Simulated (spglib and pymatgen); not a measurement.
Space group P4/ncc, origin choice 1 (No. 130); a = 11.4444 Å, b = 11.4444 Å, c = 6.1157 Å, α = 90.00°, β = 90.00°, γ = 90.00°

```csv
atom,site,symmetry,x,y,z
Ce,16g,1,0.2884,0.0796,0.1704
Ce,4b,-4..,0.0000,0.0000,0.0000
Ni,4c,4..,0.0000,0.5000,0.0704
Ge,8f,..2,0.3369,0.3369,0.2500
```

Task: Decompose the zone-centre vibrations into irreducible representations and say which are IR or Raman active.

Result: Point group 4/mmm, 32 atoms in the primitive cell, 96 modes. Γ = 5A1g + 6A2g + 6B1g + 5B2g + 13Eg + 6A1u + 7A2u + 5B1u + 4B2u + 13Eu. Acoustic: A2u + Eu. IR active: 6A2u + 12Eu. Raman active: 5A1g + 6B1g + 5B2g + 13Eg. Silent: 6A2g + 6A1u + 5B1u + 4B2u. (Labels as in phonopy's character tables, standard setting.)

Structure: Materials Project mp-616173, relaxed with DFT. By spglib and pymatgen, symprec 0.01 Å.
